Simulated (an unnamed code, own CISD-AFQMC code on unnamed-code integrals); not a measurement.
CHBN, SMILES `[BH-]C#N` (excited singlet) (charge -1, multiplicity 1). This singlet is an excited state, 0.27 eV above the relaxed triplet at the level B3LYP/aug-cc-pVTZ // PBE0-D3(BJ)/def2-TZVPD (unnamed code).

Cartesian coordinates (Å):
SMILES: [BH-]C#N
```xyz
4

B     -0.7955     0.5885    -0.2550
C      0.5936     0.0113    -0.5421
N      1.6898    -0.3044    -0.8088
H     -1.4878    -0.2954     0.2243
```
Charge -1, spin multiplicity 1.

Frozen-core energies in aug-cc-pVDZ from the unnamed code at a geometry from PBE0-D3(BJ)/def2-TZVPD; the HF reference has <S^2> = 0.00 (restricted, and unstable towards unrestricted orbitals) and the T1 diagnostic is 0.017.

```csv
level,energy (Ha),difference from CCSDT(Q) (mHa)
HF,-117.52090,420.06
MP2,-117.89791,43.04
CCSD,-117.91851,22.45
CCSD(T),-117.93794,3.01
CCSDT,-117.93881,2.15
"phaseless AFQMC, CISD trial (own CISD-AFQMC code on the unnamed code integrals; ±0.40 mHa)",-117.94041,0.55
CCSDT(Q),-117.94096,0.00
```
